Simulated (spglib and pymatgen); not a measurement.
Space group R-3m, hexagonal axes (No. 166); a = b = 5.657 Å, c = 28.913 Å, α = β = 90.00°, γ = 120.00°

```json
[
 {"atom": "Ba", "site": "3a", "symmetry": "-3m", "x": "0.0000", "y": "0.0000", "z": "0.0000"},
 {"atom": "Nb", "site": "6c", "symmetry": "3m", "x": "0.0000", "y": "0.0000", "z": "0.1311"},
 {"atom": "V", "site": "6c", "symmetry": "3m", "x": "0.0000", "y": "0.0000", "z": "0.4000"},
 {"atom": "O", "site": "9d", "symmetry": ".2/m", "x": "0.5000", "y": "0.5000", "z": "0.5000"},
 {"atom": "O", "site": "18h", "symmetry": ".m", "x": "0.1610", "y": "0.3220", "z": "0.0843"},
 {"atom": "O", "site": "6c", "symmetry": "3m", "x": "0.0000", "y": "0.0000", "z": "0.3419"}
]
```

Q: Describe the stacking of atomic layers parallel to (110) and the surface mesh of an ideal cut.

A: Surface mesh 9.798 Å × 10.176 Å, angle 108.7°, area 94.43 Å². The stacking repeats (up to a lateral shift) every 2.829 Å. Layers (atoms within 0.1 Å grouped), per mesh:

| layer | height (Å) | atoms | formal charge | gap to next (Å) |
|---|---|---|---|---|
| 1 | 0.05 | O6 | -12 | 1.41 |
| 2 | 1.46 | Ba Nb2 O5 V2 | +12 | 1.41 |

With formal charges Ba +2, Nb +5, V +5, O -2: every repeat unit of whole layers carries a dipole, Tasker type III (polar); the ideal cut needs charge compensation.

The structure is the DFT-relaxed one (GGA, GGA+U or r2SCAN) of Materials Project entry mp-1188841. Worked out with spglib and pymatgen to 0.01 Å.
